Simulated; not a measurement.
C2H4, SMILES `[CH]C` (lower triplet) (charge 0, multiplicity 3). This triplet lies 0.19 eV below the relaxed singlet at the level frozen-core CCSD(T)/cc-pVTZ // B3LYP-D3(BJ)/def2-TZVP.

Level of theory: frozen-core CCSD(T)/cc-pVDZ // B3LYP-D3(BJ)/def2-TZVP run with an electronic-structure code.

Input for the program:
```yaml
crystal:
  periodic: [false, false, false]
  atoms:
    - { symbol: C, position_ang: [0.964408, -0.259375, 0.347721] }
    - { symbol: C, position_ang: [-0.426238, 0.038354, 0.019118] }
    - { symbol: H, position_ang: [1.908925, -0.137745, -0.162767] }
    - { symbol: H, position_ang: [-1.093465, -0.24934, 0.837451] }
    - { symbol: H, position_ang: [-0.765384, -0.502042, -0.876367] }
    - { symbol: H, position_ang: [-0.588244, 1.110148, -0.165156] }
basis:
  gaussian: { orbitals: cc-pVDZ }
correlation:
  method: ccsd_t
magnetization:
  spin_polarized: true
  initial_magnetization: 2
```

Output:

```
Functional definition: HF
435 factors; integrals over basis functions are off by at most 1.1e-3 eV
mean field evaluation 1: about -2119.8522 eV, gradient 1.4e1 eV
mean field evaluation 2: about -2119.8533 eV, gradient 1.4e1 eV
mean field evaluation 4: about -2121.6123 eV, gradient 2.2e0 eV
mean field evaluation 8: about -2121.6819 eV, gradient 3.5e-2 eV
mean field evaluation 16: about -2121.6118 eV, gradient 2.2e0 eV
mean field -2121.68185294 eV, -77.9703699680 hartree, gradient 2.2e-6 eV, S^2 2.018292; 0 other end points of the search recorded, 0 dependent functions left out
2 core orbitals not correlated
reference -2121.68185294 eV, -77.9703699680 hartree; 7, 5 occupied and 39, 41 virtual orbitals, 435 factors
second order -6.35891826 eV of doubles, -0.00000000 eV of singles
cycle   1  -7.03717243 eV  change   -6.8e-1 eV  update   5.4e-2
cycle   2  -7.26885121 eV  change   -2.3e-1 eV  update   1.9e-2
cycle   3  -7.29513606 eV  change   -2.6e-2 eV  update   7.3e-3
cycle   4  -7.29493755 eV  change    2.0e-4 eV  update   2.8e-3
cycle   5  -7.29522260 eV  change   -2.9e-4 eV  update   9.8e-4
cycle   6  -7.29518597 eV  change    3.7e-5 eV  update   3.0e-4
cycle   7  -7.29523060 eV  change   -4.5e-5 eV  update   1.2e-4
cycle   8  -7.29523162 eV  change   -1.0e-6 eV  update   3.6e-5
cycle   9  -7.29523087 eV  change    7.5e-7 eV  update   9.8e-6
perturbative correction -0.17283023 eV, -0.0063513939 hartree
Total energy: -2129.14991405 eV, -78.2448161515 hartree
```
